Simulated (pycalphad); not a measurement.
All values are pycalphad results on the COST 507 light-alloy database (1999) (1 atm), not direct measurements. The data set is of 1999 and partly superseded. Amounts are mole fractions of atoms.

Problem. Give the equilibrium state of Sn-29.9Zn (at.%) at 325 K.

Solution. bct (Sn), fraction 0.702, with 0.19 Zn at.%; hcp (Zn), fraction 0.298, with >99.99 Zn at.%.

Problem. Give the equilibrium state of Sn-29.9Zn (at.%) at 475 K.

Solution. 
```
T = 475.00 K, P = 101325 Pa, N = 1 mol of atoms
G = -24231 J/mol, H = 11834 J/mol, S = 75.92 J/(mol K)  (SER reference)
chemical potentials (J/mol): Sn -25641, Zn -20924
phase             fraction      x(Sn)      x(Zn)
LIQUID              0.8152     0.8599     0.1401
HCP_ZN              0.1848     0.0005     0.9995
```

HCP_ZN is hcp (Zn).
